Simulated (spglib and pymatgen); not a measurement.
**CsLi₂Cl₃ in Immm**

Space group Immm (No. 71); a = 4.5484 Å, b = 5.1947 Å, c = 12.2972 Å, α = β = γ = 90.00°

```json
[
 {"atom": "Cs", "site": "2c", "symmetry": "mmm", "x": "0.0000", "y": "0.0000", "z": "0.5000"},
 {"atom": "Li", "site": "4i", "symmetry": "mm2", "x": "0.0000", "y": "0.0000", "z": "0.1923"},
 {"atom": "Cl", "site": "4j", "symmetry": "mm2", "x": "0.0000", "y": "0.5000", "z": "0.2301"},
 {"atom": "Cl", "site": "2a", "symmetry": "mmm", "x": "0.0000", "y": "0.0000", "z": "0.0000"}
]
```

All Cl atoms are moved by 0.15 Å along [100], the rest is kept.

Task: Give the symmetry of the changed crystal and its independent sites.

Result: Orthorhombic, point group mm2 (order 4, from 8), Pearson symbol oI12. (No energy is implied.) Sites in one of the equivalent settings:

Space group Imm2 (No. 44); a = 5.1947 Å, b = 12.2972 Å, c = 4.5484 Å, α = β = γ = 90.00°

```csv
atom,site,symmetry,x,y,z
Cs,2b,mm2,0.0000,0.5000,0.0000
Li,4d,m..,0.0000,0.1923,0.0000
Cl,4d,m..,0.0000,0.2699,0.4670
Cl,2a,mm2,0.0000,0.0000,0.9670
```

Coordinates from mp-569117 of the Materials Project (computed, not measured). (spglib and pymatgen; tolerance 0.01 Å.)
